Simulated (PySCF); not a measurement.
Si(Br)(OH)3 (BrH3O3Si), SMILES O[Si](Br)(O)O. Atoms are numbered in the order given.

```xyz
8

O      0.1922    -2.0155    -0.5683
Si    -0.5260    -0.6723     0.0790
O     -0.8466    -0.9364     1.6811
O     -1.9411    -0.3651    -0.7226
Br     0.8588     1.0972    -0.1292
H      0.5158    -1.9145    -1.4805
H     -0.0640    -1.0089     2.2549
H     -2.3815     0.4689    -0.4828
```

The structure is a stationary point at PBE-D3(BJ)/def2-SVP. The values are those of a single conformer.

These are PBE-D3(BJ)/def2-SVP in PySCF values and carry that method's errors.

Frequencies are harmonic and unscaled.

Computed normal modes with their intensities:
| mode | ν (cm⁻¹) | IR (km/mol) | moving atoms (share of kinetic energy) |
|---|---|---|---|
| 1 | 95 | 39.9 | H 72 %, O 22 % |
| 2 | 98 | 38.8 | H 71 %, O 22 % |
| 3 | 236 | 40.8 | O 56 %, H 28 %, Si 9 % |
| 4 | 236 | 39.9 | O 56 %, H 29 %, Si 9 % |
| 5 | 249 | 23.6 | O 39 %, Br 31 %, H 30 % |
| 6 | 291 | 132.1 | H 66 %, O 21 %, Br 10 % |
| 7 | 315 | 12.3 | O 70 %, Si 16 %, H 14 % |
| 8 | 315 | 12.2 | O 70 %, Si 15 %, H 15 % |
| 9 | 447 | 152.1 | Si 57 %, O 30 %, Br 9 % |
| 10 | 790 | 215.6 | H 69 %, O 29 % |
| 11 | 791 | 216.3 | H 70 %, O 28 % |
| 12 | 791 | 143.5 | O 76 %, Si 20 % |
| 13 | 813 | 158.2 | H 89 %, O 9 % |
| 14 | 974 | 119.0 | Si 46 %, O 38 %, H 15 % |
| 15 | 974 | 119.2 | Si 46 %, O 38 %, H 15 % |
| 16 | 3769 | 131.8 | H 94 % |
| 17 | 3769 | 133.8 | H 94 % |
| 18 | 3770 | 2.7 | H 94 % |
